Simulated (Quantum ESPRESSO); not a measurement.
Output of a Quantum ESPRESSO run (abridged):

```
     Message from routine setup:
     using ibrav=0 with symmetry is DISCOURAGED, use correct ibrav instead
     G-vector sticks info
     --------------------
     sticks:   dense  smooth     PW     G-vecs:    dense   smooth      PW
     Sum        1417    1417    421                35149    35149    5577

     bravais-lattice index     =            0
     lattice parameter (alat)  =       7.5590  a.u.
     unit-cell volume          =     305.4054 (a.u.)^3
     number of atoms/cell      =            2
     number of atomic types    =            2
     number of electrons       =        16.00
     number of Kohn-Sham states=           12
     kinetic-energy cutoff     =      90.0000  Ry
     charge density cutoff     =     360.0000  Ry
     scf convergence threshold =      1.0E-10
     mixing beta               =       0.7000
     number of iterations used =            8  plain     mixing
     Exchange-correlation= PBE
                           (   1   4   3   4   0   0   0)

     crystal axes: (cart. coord. in units of alat)
               a(1) = (   0.000000   0.707107   0.707107 )
               a(2) = (   0.707107   0.000000   0.707107 )
               a(3) = (   0.707107   0.707107   0.000000 )

     reciprocal axes: (cart. coord. in units 2 pi/alat)
               b(1) = ( -0.707107  0.707107  0.707107 )
               b(2) = (  0.707107 -0.707107  0.707107 )
               b(3) = (  0.707107  0.707107 -0.707107 )

     ./Na.upf
     Pseudo is Norm-conserving, Zval =  9.0
     Using radial grid of 1992 points,  4 beta functions with:

     ./Cl.upf
     Pseudo is Norm-conserving + core correction, Zval =  7.0
     Using radial grid of 1028 points,  6 beta functions with:

     atomic species   valence    mass     pseudopotential
     Na                9.00    22.98980     Na( 1.00)
     Cl                7.00    35.45000     Cl( 1.00)

     48 Sym. Ops., with inversion, found

   Cartesian axes

     site n.     atom                  positions (alat units)
         1        Na     tau(   1) = (   0.0000000   0.0000000   0.0000000  )
         2        Cl     tau(   2) = (   0.7071068   0.7071068   0.7071068  )

     number of k points=    29  Fermi-Dirac smearing, width (Ry)=  0.0007
                       cart. coord. in units 2pi/alat
        k(    1) = (   0.0000000   0.0000000   0.0000000), wk =   0.0039062
        k(    2) = (   0.0883883   0.0883883  -0.0883883), wk =   0.0312500
        k(    3) = (   0.1767767   0.1767767  -0.1767767), wk =   0.0312500
   [... 26 lines left out ...]

     Dense  grid:    35149 G-vectors     FFT dimensions: (  45,  45,  45)

     Initial potential from superposition of free atoms

     starting charge      15.9937, renormalised to      16.0000

     Self-consistent Calculation

     iteration #  1     ecut=    90.00 Ry     beta= 0.70
     Davidson diagonalization with overlap
     ethr =  1.00E-02,  avg # of iterations =  5.7

     Threshold (ethr) on eigenvalues was too large:
     Diagonalizing with lowered threshold

     Davidson diagonalization with overlap
     ethr =  3.21E-04,  avg # of iterations =  1.9

     total energy              =    -124.47782801 Ry
     estimated scf accuracy    <       0.05009011 Ry

     iteration #  2     ecut=    90.00 Ry     beta= 0.70
     Davidson diagonalization with overlap
     ethr =  3.13E-04,  avg # of iterations =  2.1

     total energy              =    -124.49085458 Ry
     estimated scf accuracy    <       0.01017080 Ry

     iteration #  3     ecut=    90.00 Ry     beta= 0.70
     Davidson diagonalization with overlap
     ethr =  6.36E-05,  avg # of iterations =  2.3

     total energy              =    -124.49290431 Ry
     estimated scf accuracy    <       0.00022852 Ry

   [... 4 blocks of this kind left out ...]

     iteration #  8     ecut=    90.00 Ry     beta= 0.70
     Davidson diagonalization with overlap
     ethr =  1.59E-11,  avg # of iterations =  2.1

     total energy              =    -124.49293505 Ry
     estimated scf accuracy    <          7.7E-10 Ry

     iteration #  9     ecut=    90.00 Ry     beta= 0.70
     Davidson diagonalization with overlap
     ethr =  4.80E-12,  avg # of iterations =  2.0

     End of self-consistent calculation

          k = 0.0000 0.0000 0.0000 (  4477 PWs)   bands (ev):

   -47.9460 -19.8691 -19.8691 -19.8691 -11.6440   0.9925   0.9925   0.9925
     6.0664  12.0357  12.0357  12.0357

          k = 0.0884 0.0884-0.0884 (  4417 PWs)   bands (ev):

   -47.9459 -19.8732 -19.8694 -19.8694 -11.5987   0.6302   0.9529   0.9529
     6.5581  11.5121  12.2214  12.2214

   [... 27 blocks of this kind left out ...]

     the Fermi energy is     3.8234 ev

!    total energy              =    -124.49293505 Ry
     estimated scf accuracy    <          8.9E-13 Ry
     smearing contrib. (-TS)   =       0.00000000 Ry
     internal energy E=F+TS    =    -124.49293505 Ry

     The total energy is F=E-TS. E is the sum of the following terms:
     one-electron contribution =     -74.59055189 Ry
     hartree contribution      =      41.53190433 Ry
     xc contribution           =     -22.83406402 Ry
     ewald contribution        =     -68.60022346 Ry

     convergence has been achieved in   9 iterations

     Forces acting on atoms (cartesian axes, Ry/au):

     atom    1 type  1   force =     0.00000000    0.00000000    0.00000000
     atom    2 type  2   force =     0.00000000    0.00000000    0.00000000

     Total force =     0.000000     Total SCF correction =     0.000000

          total   stress  (Ry/bohr**3)                   (kbar)     P=        5.32
   0.00003614  -0.00000000   0.00000000            5.32       -0.00        0.00
  -0.00000000   0.00003614   0.00000000           -0.00        5.32        0.00
   0.00000000   0.00000000   0.00003614            0.00        0.00        5.32

   JOB DONE.
```

Task: Write an input that gives this output.

Result: Other spellings and defaults could give the same log, and not every line can be read from it. The input that was run (DFT, PBE, plane waves, PseudoDojo stringent norm-conserving (PBE) pseudopotentials):

```fortran
&control
  calculation = 'scf'
  prefix = 'pwscf'
  outdir = './out'
  pseudo_dir = './'
  tprnfor = .true.
  tstress = .true.
/
&system
  ibrav = 0
  nat = 2
  ntyp = 2
  ecutwfc = 90
  occupations = 'smearing'
  smearing = 'fd'
  degauss = 0.000734986
/
&electrons
  conv_thr = 1e-10
/
ATOMIC_SPECIES
Na    22.9898  Na.upf
Cl    35.4500  Cl.upf
CELL_PARAMETERS angstrom
   0.0000000000     2.8284600000     2.8284600000
   2.8284600000     0.0000000000     2.8284600000
   2.8284600000     2.8284600000     0.0000000000
ATOMIC_POSITIONS crystal
Na    0.0000000000    0.0000000000    0.0000000000
Cl    0.5000000000    0.5000000000    0.5000000000
K_POINTS automatic
8 8 8  0 0 0
```

The starting cell has typed, rounded lattice constants, without a prior relaxation at this level. Its lattice was rescaled by up to half a per cent.
